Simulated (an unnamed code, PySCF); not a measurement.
Al(AsH2)(H)(OMe) (CH₆AlAsO), SMILES C[O][AlH][AsH2].

Geometry: ωB97X-D3(BJ)/def2-SVP. The structure was generated by enumeration; whether it is a known compound was not checked. The values are those of a single conformer.

Vertical ionisation energy (IE) and electron affinity (EA) in eV. Rows of orbital energies are one-electron estimates. Where ΔSCF, EOM or ADC give a negative EA the extra electron is unbound and the value depends on the basis.

| level | IE | EA |
|---|---|---|
| −ε(HOMO), −ε(LUMO), ωB97X/def2-TZVP (PySCF) | 9.34 | -0.94 |
| −ε(HOMO), −ε(LUMO), PBE/def2-TZVP (PySCF) | 6.08 | 1.68 |
| ΔSCF, CAM-B3LYP/def2-SVPD (unnamed code), final states of multiplicity 2 and 2 | 9.30 | -0.60 |
| ΔSCF, PBE/def2-SVPD (unnamed code), final states of multiplicity 2 and 2 | 8.83 | -0.42 |

Question: What vertical singlet–triplet gap does ΔSCF give with CAM-B3LYP/def2-SVPD (unnamed code) and with PBE/def2-SVPD (unnamed code)? (An estimate is asked for; the answer gives what the named calculation found.)

Answer: 4.73 and 4.20 eV (triplet above singlet where positive).
